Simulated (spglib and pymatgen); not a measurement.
## Cs₂Cu₃SnF₁₂: one structure

The cell below is in an arbitrary setting: basis, origin, orientation and order of atoms are not standard.

```xyz
36
Lattice="-14.5437 0.0000 10.7609 8.2858 7.1240 0.0000 14.5437 7.1240 -10.7609" Properties=species:S:1:pos:R:3 pbc="T T T"
Cs     7.9361     9.6194    -1.4854
Cs     6.7504     6.0574    -4.5501
Cs    -3.4787     5.9904     3.8950
Cs     3.6214     9.5524     0.8303
Cu    -3.0231     7.9003     7.8076
Cu    11.4516    11.4624    -3.0823
Cu    13.0506     9.5859    -5.7080
Cu     1.6359     6.0239    -0.3276
Cu     0.1059     7.7094     2.4272
Cu     0.0368     4.1474     2.2981
F     -3.0691     6.1428     7.0447
F      3.9638     5.7325     0.4838
F      5.1441     7.6268    -1.3649
F      7.5937     6.3152    -1.1389
F      2.0151     7.9830     4.0155
F      6.1959     7.2499     1.2091
F    -12.4444     0.3617     9.2873
F      0.0599     2.3429     1.6643
F      5.3616     4.7978    -1.8642
F     -1.2170     3.7485     3.6776
F      1.1724     4.5620     0.8185
F     12.5871    11.0477    -4.5620
F     -1.7692     8.2993     6.4281
F      0.0828     5.9049     3.0610
F     -7.4510     2.7532     5.8642
F     16.7763    10.8119    -7.2446
F      3.2118     2.5808    -2.3194
F      1.3598     7.3105     1.0477
F     10.1977    11.8613    -1.7028
F     -5.0014     4.0648     6.0902
F     -3.8210     2.1705     4.2415
F      6.4134    11.5450     0.7098
F     -1.0297     8.1240     3.9068
F      9.3249     8.3598    -4.1713
Sn     5.7787     6.0239    -0.3276
Sn    -5.6360     2.4619     5.0529
```

Task: Reduce this cell to its standard setting and name the space group.

Result: Monoclinic, point group 2/m, Pearson symbol mP36; the primitive cell holds 36 atoms. Sites, in one of the equivalent choices of origin:

Space group P2₁/c (No. 14); a = 8.2858 Å, b = 7.1240 Å, c = 12.4482 Å, α = 90.00°, β = 120.18°, γ = 90.00°

```
atom  site  symmetry       x       y       z
----  ----  --------  ------  ------  ------
Cs      4e         1  0.3209  0.9953  0.1076
Cu      2c        -1  0.0000  0.0000  0.5000
Cu      4e         1  0.0087  0.7366  0.2560
Sn      2d        -1  0.5000  0.0000  0.5000
F       4e         1  0.0245  0.2948  0.1065
F       4e         1  0.0632  0.6806  0.1278
F       4e         1  0.0504  0.4833  0.3149
F       4e         1  0.6494  0.2750  0.0964
F       4e         1  0.3418  0.1721  0.3572
F       4e         1  0.3379  0.4591  0.0754
```

Structure: Materials Project mp-1194546, relaxed with DFT. By spglib and pymatgen, symprec 0.01 Å.
